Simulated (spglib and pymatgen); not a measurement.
Space group P4/mmm (No. 123); a = b = 4.144 Å, c = 8.299 Å, α = β = γ = 90.00°

| atom | site | symmetry | x | y | z |
|---|---|---|---|---|---|
| Sr | 1b | 4/mmm | 0.0000 | 0.0000 | 0.5000 |
| Sm | 1a | 4/mmm | 0.0000 | 0.0000 | 0.0000 |
| B | 8t | .m. | 0.2009 | 0.5000 | 0.2478 |
| B | 2h | 4mm | 0.5000 | 0.5000 | 0.3981 |
| B | 2h | 4mm | 0.5000 | 0.5000 | 0.0992 |

The cell is strained by -3 % along [100]; perpendicular directions and fractional coordinates are kept.

Question: Which space group has the crystal after this change?

Answer: Orthorhombic, point group mmm (order 8, from 16), Pearson symbol oP14. (No energy is implied.) Sites in one of the equivalent settings:

Space group Pmmm (No. 47); a = 4.0199 Å, b = 4.1442 Å, c = 8.2991 Å, α = β = γ = 90.00°

```json
[
 {"atom": "Sr", "site": "1c", "symmetry": "mmm", "x": "0.0000", "y": "0.0000", "z": "0.5000"},
 {"atom": "Sm", "site": "1a", "symmetry": "mmm", "x": "0.0000", "y": "0.0000", "z": "0.0000"},
 {"atom": "B", "site": "4x", "symmetry": ".m.", "x": "0.2009", "y": "0.5000", "z": "0.2478"},
 {"atom": "B", "site": "4v", "symmetry": "m..", "x": "0.5000", "y": "0.2009", "z": "0.2478"},
 {"atom": "B", "site": "2t", "symmetry": "mm2", "x": "0.5000", "y": "0.5000", "z": "0.3981"},
 {"atom": "B", "site": "2t", "symmetry": "mm2", "x": "0.5000", "y": "0.5000", "z": "0.0992"}
]
```

Coordinates from mp-1217758 of the Materials Project (computed, not measured). (spglib and pymatgen; tolerance 0.01 Å.)
